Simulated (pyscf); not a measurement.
Optimised with ωB97X-D3(BJ)/def2-SVP in PySCF. MP2 and CC: frozen core, UHF for open shells. ΔMP2 is the change of the MP2 total energy from the triple- to the quadruple-zeta basis.

Problem. What is the homolytic dissociation enthalpy (298 K, CCSD(T)/def2-TZVPP + ΔMP2(QZVPP)) of the B–N bond of H₂N–B(OH)–F (SMILES NB(O)F), to NH₂• + [HO–B–F]•?

Solution. B–N to NH₂• + [HO–B–F]•: 133.6 kcal/mol. The radicals are drawn with the spin at the cut bond; how far it spreads was not checked. Other isomers of [HO–B–F]• were not searched in full and may lie lower. The CCSD(T) − MP2 part came from the unnamed code, without density fitting, on the same reference.
